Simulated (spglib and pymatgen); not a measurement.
Space group Pna2₁ (No. 33); a = 6.5903 Å, b = 7.8457 Å, c = 7.3632 Å, α = β = γ = 90.00°

```tsv
atom	site	symmetry	x	y	z
Li	4a	1	0.0189	0.2884	0.0068
H	4a	1	0.0188	0.1354	0.6779
H	4a	1	0.4901	0.1289	0.4509
As	4a	1	0.3035	0.4193	0.3336
O	4a	1	0.2822	0.3120	0.1363
O	4a	1	0.4257	0.3088	0.4991
O	4a	1	0.0626	0.4835	0.4130
O	4a	1	0.0815	0.1197	0.8064
```

Question: Which lines does a powder of this crystal give with neutron radiation (λ = 1.5401 Å)?

Answer: Simulated powder pattern, neutron, λ = 1.5401 Å (kinematic, ideal powder, no thermal factors, coherent scattering alone; the 30 strongest lines at most, above 1 %, up to 2θ = 90°):

```
2θ (°)  I/Imax (%)          hkl
------  ----------  -----------
16.49           19        (011)
21.32          100        (111)
24.15           18        (002)
26.41           25        (120)
29.67           13        (201)
31.83           19        (211)
33.34           28        (022)
36.94           35        (130)
38.38           26        (013)
44.51           18        (311)
44.62           42        (132)
45.67           34        (123)
45.93           23        (231)
52.88           21        (114)
53.87           18        (322)
54.77           22        (142)
55.90           13        (241)
60.44           18        (332)
62.34           19        (421)
66.20           22        (152)
69.88           19        (205)
70.02           22        (044)
70.90           16        (324)
72.41           17        (432)
72.89           25        (153)
75.48           16        (351)
76.55           14        (244)
77.38           26        (521)
78.82           13        (414)
88.05           20  (335)+(071)
```

Coordinates from mp-23894 of the Materials Project (computed, not measured). Analysis: spglib and pymatgen, 0.01 Å.
